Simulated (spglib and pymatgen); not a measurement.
Simulated powder pattern, Cu Kα1, λ = 1.54056 Å (kinematic, ideal powder, no thermal factors, no anomalous dispersion; the 14 strongest lines at most, above 1 %, up to 2θ = 90°):

```tsv
2θ (°)	I/Imax (%)
11.63	17
25.12	81
31.59	45
32.45	100
33.76	71
35.37	31
39.66	39
45.27	45
52.47	24
56.80	41
58.42	16
58.73	28
65.60	19
83.29	20
```

Q: Which structure gives this pattern?
A) YTiSi, P4/nmm, origin choice 1 (No. 129), a = b = 4.0180 Å, c = 7.6872 Å, α = β = γ = 90.00°
B) HoTiSi, P4/nmm, origin choice 1 (No. 129), a = b = 4.0026 Å, c = 7.6059 Å, α = β = γ = 90.00°
C) HoSi3Ir, I4mm (No. 107), a = b = 4.1587 Å, c = 9.7765 Å, α = β = γ = 90.00°
D) TiReSi, P-62m (No. 189), a = b = 6.7779 Å, c = 3.2357 Å, α = β = 90.00°, γ = 120.00°

A: B, HoTiSi, P4/nmm, origin choice 1 (No. 129), a = b = 4.0026 Å, c = 7.6059 Å, α = β = γ = 90.00°

Other candidates: YTiSi, DFT-relaxed, Materials Project mp-22179; TiReSi, DFT-relaxed, Materials Project mp-1095145; HoSi3Ir, DFT-relaxed, Materials Project mp-1069461.

The structure is the DFT-relaxed one (GGA, GGA+U or r2SCAN) of Materials Project entry mp-22274. Worked out with spglib and pymatgen to 0.01 Å.
